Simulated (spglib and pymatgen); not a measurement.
```
ErMgGa
1.0
    7.17887     0.00000     0.00000
   -3.58944     6.21708     0.00000
    0.00000     0.00000     4.38747
Er Mg Ga
3 3 3
Cartesian
  2.05958   3.56730   0.00000
 -1.52985   2.64978   0.00000
  3.05971   0.00000   0.00000
  0.87783   1.52045   2.19374
 -2.71160   4.69663   2.19374
  5.42321   0.00000   2.19374
  3.58944   2.07236   2.19374
  0.00000   4.14472   2.19374
  0.00000   0.00000   0.00000
```

Question: Find the space group, the conventional cell and the occupied Wyckoff positions.

Answer: Hexagonal, point group -6m2, Pearson symbol hP9; the primitive cell holds 9 atoms. Sites, in one of the equivalent choices of origin:

Space group P-62m (No. 189); a = b = 7.179 Å, c = 4.387 Å, α = β = 90.00°, γ = 120.00°

```
atom  site  symmetry       x       y       z
----  ----  --------  ------  ------  ------
Er      3f       m2m  0.0000  0.4262  0.0000
Mg      3g       m2m  0.2446  0.2446  0.5000
Ga      2d      -6..  0.3333  0.6667  0.5000
Ga      1a      -62m  0.0000  0.0000  0.0000
```

The structure is the DFT-relaxed one (GGA, GGA+U or r2SCAN) of Materials Project entry mp-1207050. (spglib and pymatgen; tolerance 0.01 Å.)
